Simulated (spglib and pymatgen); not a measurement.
**TbHg$_{2}$ in P-3m1**

```cif
data_Hg2Tb
_chemical_formula_sum 'Tb1 Hg2'
_space_group_name_H-M_alt 'P-3m1'
_space_group_IT_number 164
_space_group_name_Hall '-P 3 2"'
_cell_length_a 5.37637
_cell_length_b 5.37637
_cell_length_c 3.39686
_cell_angle_alpha 90.000
_cell_angle_beta 90.000
_cell_angle_gamma 120.000
loop_
_atom_site_label
_atom_site_type_symbol
_atom_site_symmetry_multiplicity
_atom_site_Wyckoff_symbol
_atom_site_fract_x
_atom_site_fract_y
_atom_site_fract_z
_atom_site_occupancy
Tb1 Tb 1 a 0.00000 0.00000 0.00000 1
Hg1 Hg 2 d 0.33333 0.66667 0.04416 1
```

Q: Do the factor-group analysis of the Γ-point phonons.

A: Point group -3m, 3 atoms in the primitive cell, 9 modes. Γ = A1g + Eg + 2A2u + 2Eu. Acoustic: A2u + Eu. IR active: A2u + Eu. Raman active: A1g + Eg. Silent: none. (Labels as in phonopy's character tables, standard setting.)

Structure: Materials Project mp-1008754, relaxed with DFT. (spglib and pymatgen; tolerance 0.01 Å.)
